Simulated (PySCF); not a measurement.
Si(H)2(OH)(OMe) (CH₆O₂Si), SMILES CO[SiH2]O. Atoms are numbered in the order given.

```xyz
10

Si     0.4338    -0.4810    -0.3795
O      1.9447    -0.1897     0.2320
O     -0.6074     0.6742     0.2069
C     -2.0101     0.5824     0.2633
H     -0.1081    -1.8151     0.0285
H      0.5906    -0.4107    -1.8539
H      2.0209    -0.1139     1.1907
H     -2.4726     0.7740    -0.7228
H     -2.3514    -0.4113     0.6122
H     -2.3901     1.3398     0.9673
```
Charge 0, spin multiplicity 1.

Geometry optimised at B3LYP-D3(BJ)/def2-SVP. The values are those of a single conformer.

Method: HF/pcSseg-1 (PySCF).

GIAO shieldings, no solvent; atoms alike by connectivity are averaged. δ = σ(ref) − σ: ²⁹Si against TMS (σ = 393.8 ppm); ¹⁷O against H2O (σ = 333.0 ppm); ¹³C against TMS (σ = 192.6 ppm); ¹H against TMS (σ = 31.99 ppm), references at their B3LYP-D3(BJ)/def2-TZVP geometries, non-relativistic.

```json
[
 {"nucleus": "²⁹Si", "atoms": "Si1", "count": "1", "δ (ppm)": "-31.6"},
 {"nucleus": "¹⁷O", "atoms": "O2", "count": "1", "δ (ppm)": "28.4"},
 {"nucleus": "¹⁷O", "atoms": "O3", "count": "1", "δ (ppm)": "-3.4"},
 {"nucleus": "¹³C", "atoms": "C4", "count": "1", "δ (ppm)": "49.1"},
 {"nucleus": "¹H", "atoms": "H5, H6", "count": "2", "δ (ppm)": "4.43"},
 {"nucleus": "¹H", "atoms": "H8, H9, H10", "count": "3", "δ (ppm)": "3.76"},
 {"nucleus": "¹H", "atoms": "H7", "count": "1", "δ (ppm)": "2.31"}
]
```
